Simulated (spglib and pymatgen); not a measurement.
BaAlGe: one structure

```
CELL_PARAMETERS angstrom
      4.35262     0.00000     0.00000
     -2.17631     3.76948     0.00000
      0.00000     0.00000     5.22777
ATOMIC_POSITIONS crystal
  Ba 0.00000 0.00000 0.00000
  Al 0.66667 0.33333 0.50000
  Ge 0.33333 0.66667 0.50000
```

Convert this structure to an XYZ file.


```xyz
3
Lattice="4.3526 0.0000 0.0000 -2.1763 3.7695 0.0000 0.0000 0.0000 5.2278" Properties=species:S:1:pos:R:3 pbc="T T T"
Ba     0.0000     0.0000     0.0000
Al     2.1763     1.2565     2.6139
Ge     0.0000     2.5130     2.6139
```

Structure: Materials Project mp-13272, relaxed with DFT. Worked out with spglib and pymatgen to 0.01 Å.
